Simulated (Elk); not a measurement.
Several settings converged on Be (P-3m1, 2 atoms in the cell)

```
Be
1.0
    1.13928    -1.97328     0.00000
    1.13928     1.97328     0.00000
    0.00000     0.00000     3.56210
Be
2
Direct
  0.33333   0.66667   0.26404
  0.66667   0.33333   0.75000
```

Base method: PBE, all-electron FP-LAPW, Elk's shipped species files, APW+lo basis with extra local orbitals (Elk).

Base settings: xctype = 20; rgkmax = 8; stype = 3; swidth = 0.00367493 Ha; ngridk = 8 8 4; gmaxvr = 16 1/bohr; nxlo = 2; lorbcnd = true; lmaxi = 2.

Core times come from one kind of shared machine, to one figure; runs under 30 s give none.

**The k-point mesh at a smearing width of 0.02 eV**

In this ladder: swidth = 0.000734986 Ha.

| ngridk | free energy less the last step's (meV/atom) | core time / last (rough) |
|---|---|---|
| 6 6 3 | 50.04 | – |
| 7 7 4 | 53.58 | – |
| 8 8 5 | 6.11 | – |
| 10 10 6 | 9.57 | – |
| 12 12 7 | -7.09 | 0.4 |
| 15 15 8 | -1.59 | 0.7 |
| 18 18 10 | 0.00 | 1 |

Coarsest ngridk that holds the free energy within 5 meV/atom of the last step, with all finer ones: 15 15 8; the step before is off by 7.1 meV/atom.

**The width of Fermi-Dirac smearing**

In this ladder: ngridk = 13 13 7.

Narrow widths need finer meshes than wide ones, so the last steps can hold mesh noise.

```csv
swidth,free energy less the last step's (meV/atom),energy extrapolated to zero width less the last step's (meV/atom)
0.0367493 Ha,-244.34,61.03
0.0183747 Ha,-40.36,11.45
0.0110248 Ha,-10.84,1.65
0.00367493 Ha,0.00,0.00
```

Widest swidth that holds the free energy within 5 meV/atom: not settled: the last two steps still differ by 11 meV/atom, over half the tolerance, so the ladder does not show it.

Widest swidth that holds the energy extrapolated to zero width within 2 meV/atom: not settled: the last two steps still differ by 1.7 meV/atom, over half the tolerance, so the ladder does not show it.

The extrapolation to zero width removes most of the smearing's effect on the energy.

On the base run: the starting cell has typed, rounded lattice constants, without a prior relaxation at this level. Its lattice was rescaled by up to half a per cent. One atom was moved a little off its site on purpose. Values depend on the basis (sphere radii, cutoffs, local orbitals), which need not be converged. Without a gap this mesh is coarse (it stands for a supercell whose shortest vector is 14 Å).
